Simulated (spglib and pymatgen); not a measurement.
## EuGe₃ in P6₃/mmc

Space group P6₃/mmc (No. 194); a = 6.377 Å, b = 6.377 Å, c = 4.973 Å, α = 90.00°, β = 90.00°, γ = 120.00°

```
atom  site  symmetry       x       y       z
----  ----  --------  ------  ------  ------
Eu      2d      -6m2  0.6667  0.3333  0.2500
Ge      6h       mm2  0.1377  0.2753  0.2500
```

All Eu atoms are moved by 0.15 Å along [001], the rest is kept.

Task: Give the symmetry of the changed crystal and its independent sites.

Result: Hexagonal, point group 6mm (order 12, from 24), Pearson symbol hP8. Geometry alone; nothing is said of energy. Sites in one of the equivalent settings:

Space group P6₃mc (No. 186); a = 6.377 Å, b = 6.377 Å, c = 4.973 Å, α = 90.00°, β = 90.00°, γ = 120.00°

```tsv
atom	site	symmetry	x	y	z
Eu	2b	3m.	0.6667	0.3333	0.2802
Ge	6c	.m.	0.1377	0.2753	0.2500
```

Structure: Materials Project mp-1078610, relaxed with DFT. Analysis: spglib and pymatgen, 0.01 Å.
